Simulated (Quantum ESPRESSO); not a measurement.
Input and output of a self-consistent single point for BaF2 (I4mm, 3 atoms in the cell) (Quantum ESPRESSO).

Level of theory: PBE, SSSP 1.1.2 efficiency (PBE) pseudopotentials (plane waves; Quantum ESPRESSO).

```
CELL_PARAMETERS angstrom
      0.00000     3.09070     3.09070
      3.09070     0.00000     3.09070
      3.09070     3.09070     0.00000
ATOMIC_POSITIONS crystal
  Ba 0.00809 0.00809 0.99191
  F  0.25000 0.25000 0.25000
  F  0.75000 0.75000 0.75000
```

Reference input (self-consistent single point, DFT, PBE, plane waves, SSSP 1.1.2 efficiency (PBE) pseudopotentials): ecutwfc = 45 Ry; ecutrho = 360 Ry; occupations = smearing; smearing = fd; degauss = 0.000734986 Ry; potentials = {Ba: Ba.pbe-spn-kjpaw_psl.1.0.0.UPF, F: f_pbe_v1.4.uspp.F.UPF}; K_POINTS = automatic 3 3 3 0 0 0; conv_thr = 1e-09 Ry; mixing_beta = 0.4. This run's input differs from it in these lines:

```diff
@@ -35,3 +35,3 @@
 K_POINTS {automatic}
-3 3 3  0 0 0
+8 8 8  1 1 1
```

Output (repeated stretches shortened):

```
     Self-consistent Calculation

     iteration #  1     ecut=    45.00 Ry     beta= 0.40

     total energy              =    -533.85145967 Ry
     estimated scf accuracy    <       0.42921864 Ry

     iteration #  2     ecut=    45.00 Ry     beta= 0.40

     total energy              =    -533.94930115 Ry
     estimated scf accuracy    <       0.03013479 Ry

     iteration #  3     ecut=    45.00 Ry     beta= 0.40

     total energy              =    -533.95235344 Ry
     estimated scf accuracy    <       0.00827824 Ry

   [... 22 blocks of this kind left out ...]

     iteration # 26     ecut=    45.00 Ry     beta= 0.40

     total energy              =    -533.95297636 Ry
     estimated scf accuracy    <          9.2E-09 Ry

     iteration # 27     ecut=    45.00 Ry     beta= 0.40
     End of self-consistent calculation

     Number of k-points >= 100: set verbosity='high' to print the bands.

     the Fermi energy is     6.3974 ev

!    total energy              =    -533.95297636 Ry
     estimated scf accuracy    <          3.2E-10 Ry
     smearing contrib. (-TS)   =       0.00000000 Ry
     internal energy E=F+TS    =    -533.95297636 Ry

     convergence has been achieved in  27 iterations

     Forces acting on atoms (cartesian axes, Ry/au):

     atom    1 type  1   force =     0.00000000    0.00000000   -0.00731234
     atom    2 type  2   force =     0.00000000   -0.00000000    0.00365617
     atom    3 type  2   force =    -0.00000000    0.00000000    0.00365617

     Total force =     0.008956     Total SCF correction =     0.000002

          total   stress  (Ry/bohr**3)                   (kbar)     P=       23.91
   0.00016335  -0.00000000   0.00000000           24.03       -0.00        0.00
  -0.00000000   0.00016335   0.00000000           -0.00       24.03        0.00
   0.00000000   0.00000000   0.00016094            0.00        0.00       23.68

   JOB DONE.
```

The run converged in 27 iterations. Against the reference run the free energy hardly moves (within 1 meV/atom), the pressure stays at 2.39 GPa, the largest force stays at 0.188 eV/Å and the gap on the mesh goes from 6.903 to 6.924 eV.

The starting cell has typed, rounded lattice constants, without a prior relaxation at this level. Its lattice was rescaled by up to half a per cent. One atom was moved a little off its site on purpose. Another mesh or the band path of this cell gives a smaller gap, so this value is not converged in the mesh.

Cost on one core of a shared machine: roughly 3 min.
